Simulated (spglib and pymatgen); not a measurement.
# Ba(BrF4)2 structure problem

A powder of Ba(BrF$_{4}$)$_{2}$ is tetragonal.

Simulated powder pattern, Fe Kα, λ = 1.93735 Å (kinematic, ideal powder, no thermal factors, no anomalous dispersion; the 18 strongest lines at most, above 1 %, up to 2θ = 90°):

```csv
2θ (°),I/Imax (%)
18.13,18
29.54,100
32.70,52
32.92,20
36.94,7.8
37.84,21
44.48,20
47.09,36
51.01,11
53.23,9.2
58.65,8.7
61.30,7.7
61.44,11
61.79,18
62.06,15
63.50,14
66.90,9.9
78.51,6.9
```

Index the lines and give the lattice centring and cell parameters.

Centring I, a = b = 9.6693 Å, c = 7.9628 Å, α = β = γ = 90.00°. Lines: 18.13° (101), 29.54° (211)+(121), 32.70° (112), 32.92° (220), 36.94° (130)+(310), 37.84° (301), 44.48° (103), 47.09° (312)+(132), 51.01° (141)+(411), 53.23° (240)+(420), 58.65° (332), 61.30° (242)+(422), 61.44° (150)+(510), 61.79° (323)+(233), 62.06° (341)+(431), 63.50° (204), 66.90° (413)+(143), 78.51° (532)+(352). The structure behind the pattern has space group I-4 (No. 82); the lines alone need not fix it.

The structure is the DFT-relaxed one (GGA, GGA+U or r2SCAN) of Materials Project entry mp-1190125. By spglib and pymatgen, symprec 0.01 Å.
